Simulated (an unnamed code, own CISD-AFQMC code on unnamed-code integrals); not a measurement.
AlClF, SMILES `[F][Al-][Cl]` (lower singlet) (charge -1, multiplicity 1). This singlet lies 1.95 eV below the relaxed triplet at the level frozen-core CCSD(T)/aug-cc-pVTZ // PBE0-D3(BJ)/def2-TZVPD (unnamed code).

Cartesian coordinates (Å):
SMILES: [F][Al-][Cl]
```xyz
3

F     -1.4074    -0.4572     0.0000
Al    -0.2790     0.8349     0.0000
Cl     1.6864    -0.3777     0.0000
```
Charge -1, spin multiplicity 1.

Frozen-core energies in aug-cc-pVDZ from the unnamed code at a geometry from PBE0-D3(BJ)/def2-TZVPD; the HF reference has <S^2> = 0.00 (restricted, and unstable towards unrestricted orbitals) and the T1 diagnostic is 0.016.

| level | energy (Ha) |
|---|---|
| HF | -801.04643 |
| MP2 | -801.46874 |
| CCSD | -801.48990 |

### Question
Estimate the energies of CCSD(T), CCSDT, phaseless AFQMC, CISD trial (own CISD-AFQMC code on the unnamed code integrals; ±0.40 mHa) and CCSDT(Q), and give each level's difference from CCSDT(Q).

### Answer

```
level                                                                             energy (Ha)  difference from CCSDT(Q) (mHa)
--------------------------------------------------------------------------------  -----------  ------------------------------
MP2                                                                                -801.46874                           34.87
CCSD                                                                               -801.48990                           13.71
CCSD(T)                                                                            -801.50187                            1.74
CCSDT                                                                              -801.50266                            0.95
phaseless AFQMC, CISD trial (own CISD-AFQMC code on the unnamed code integrals; ±0.40 mHa)   -801.50354                            0.07
CCSDT(Q)                                                                           -801.50361                            0.00
```
